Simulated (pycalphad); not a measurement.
**Effect of Sn content in Zn-Sn**

CALPHAD calculation (pycalphad, COST 507 light-alloy database (1999)), 1 atm. The database dates from 1999; later assessments differ in places, in temperatures and in the compounds included. Amounts are mole fractions of atoms.

```
alloy              liquidus (°C)  first solid  solidus (°C)              phases at 187 °C
-----------------  -------------  -----------  ------------  ----------------------------
Zn-19.42Sn (wt.%)            382     hcp (Zn)           199  hcp (Zn) 0.88, bct (Sn) 0.12
Zn-25.17Sn (wt.%)            376     hcp (Zn)           199  hcp (Zn) 0.84, bct (Sn) 0.16
Zn-35.73Sn (wt.%)            370     hcp (Zn)           199  hcp (Zn) 0.76, bct (Sn) 0.24
Zn-61.58Sn (wt.%)            341     hcp (Zn)           199  hcp (Zn) 0.53, bct (Sn) 0.47
```
